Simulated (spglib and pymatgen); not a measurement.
**Nb₃SnGeMo₃ structure problem**

```yaml
crystal:
  lattice:
    - [3.63797, 2.10038, 2.97879]
    - [-3.63797, 2.10038, 2.97879]
    - [0.00000, -4.20077, 2.97879]
  atoms:
    - { symbol: Nb, position: [0.99863, 0.50100, 0.25549] }
    - { symbol: Nb, position: [0.25549, 0.99863, 0.50100] }
    - { symbol: Nb, position: [0.50100, 0.25549, 0.99863] }
    - { symbol: Sn, position: [0.99896, 0.99896, 0.99896] }
    - { symbol: Ge, position: [0.50004, 0.50004, 0.50004] }
    - { symbol: Mo, position: [0.99924, 0.50052, 0.74610] }
    - { symbol: Mo, position: [0.74610, 0.99924, 0.50052] }
    - { symbol: Mo, position: [0.50052, 0.74610, 0.99924] }
```

Q: Convert this structure to an XYZ file.

A: 
```xyz
8
Lattice="3.6380 2.1004 2.9788 -3.6380 2.1004 2.9788 0.0000 -4.2008 2.9788" Properties=species:S:1:pos:R:3 pbc="T T T"
Nb     1.8104     2.0765     5.2281
Nb    -2.7035     0.5295     5.2281
Nb     0.8932    -2.6061     5.2281
Sn     0.0000     0.0000     8.9271
Ge     0.0000     0.0000     4.4685
Mo     1.8143     0.0159     6.6899
Mo    -0.9209     1.5633     6.6899
Mo    -0.8934    -1.5792     6.6899
```

Structure: Materials Project mp-1220575, relaxed with DFT. By spglib and pymatgen, symprec 0.01 Å.
